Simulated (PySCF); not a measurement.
Gas-phase reaction: AlBr3 + 2 Cl ⇌ 2 BrCl + AlBr

Computed with PySCF (xtb for GFN2) and rigid-rotor harmonic-oscillator thermochemistry at 1 bar. † marks an energy on the PBE0/def2-TZVP geometry and frequencies; other levels use their own. MP2 and CCSD(T) freeze the core. Open shells (unrestricted): Cl (multiplicity 2, electronic degeneracy 6); the rest are closed-shell singlets. GFN2 has no spin-polarisation term. Spin-orbit splitting is ignored; it lowers the true energy and changes the entropy of Cl. Br: all electrons, no relativistic terms. MP2 isn't extrapolated to the basis-set limit; its ΔH°(298 K) is 311.2 kJ in def2-SVP and 245.4 kJ in def2-TZVPP. CCSD(T) isn't extrapolated to the basis-set limit; its ΔH°(298 K) is 281.8 kJ in def2-SVP and 233.6 kJ in def2-TZVPP. The harmonic model lacks anharmonicity and excited electronic states, which grow with temperature; levels with a mode under 35 cm⁻¹ are left out. Soft modes under 120 cm⁻¹ make the harmonic entropy rough for AlBr3.

ΔH° and ΔS° at 298 K: BLYP/def2-TZVP† 149 kJ, 34 J/K; CCSD(T)/def2-SVP† 282 kJ, 34 J/K; GFN2-xTB 182 kJ, 33 J/K; HF/def2-TZVP† 383 kJ, 34 J/K; M06-2X/def2-TZVP† 200 kJ, 34 J/K; MP2/def2-SVP† 311 kJ, 34 J/K.

### Question
With the heat capacities included, give log10 K (1 bar) at 500, 600, 800, 1200, 1800 K from BLYP/def2-TZVP†, CCSD(T)/def2-SVP†, GFN2-xTB, HF/def2-TZVP†, M06-2X/def2-TZVP†, MP2/def2-SVP†.

### Answer
```csv
T (K),BLYP/def2-TZVP†,CCSD(T)/def2-SVP†,GFN2-xTB,HF/def2-TZVP†,M06-2X/def2-TZVP†,MP2/def2-SVP†
500,-13.9,-27.7,-17.4,-38.3,-19.2,-30.8
600,-11.3,-22.9,-14.2,-31.7,-15.7,-25.4
800,-8.2,-16.9,-10.4,-23.5,-11.5,-18.8
1200,-5.1,-10.9,-6.6,-15.3,-7.3,-12.2
1800,-3.2,-7.0,-4.2,-10.0,-4.6,-7.9
```
